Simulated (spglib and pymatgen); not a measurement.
# Sm₂Ti₂O₇ structure problem

Sm$_{2}$Ti$_{2}$O$_{7}$: cubic, a = 10.2410 Å, b = 10.2410 Å, c = 10.2410 Å, α = 90.00°, β = 90.00°, γ = 90.00°.

### Question
Compute d for (322) and (231) and their interplanar angle.

### Answer
d(322) = 2.484 Å, d(231) = 2.737 Å, angle between normals 24.8°; both lie in the zone [-4 1 5].

### Question
Give the spacings of the planes (-2 3 1) and (-1 0 1) and the angle between them.

### Answer
d(-2 3 1) = 2.737 Å, d(-1 0 1) = 7.242 Å, angle between normals 55.5°; both lie in the zone [313].

### Question
Give the spacings of the planes (2 3 -2) and (2 1 -1) and the angle between them.

### Answer
d(2 3 -2) = 2.484 Å, d(2 1 -1) = 4.181 Å, angle between normals 27.0°; both lie in the zone [-1 -2 -4].

Coordinates from mp-3335 of the Materials Project (computed, not measured). By spglib and pymatgen, symprec 0.01 Å.
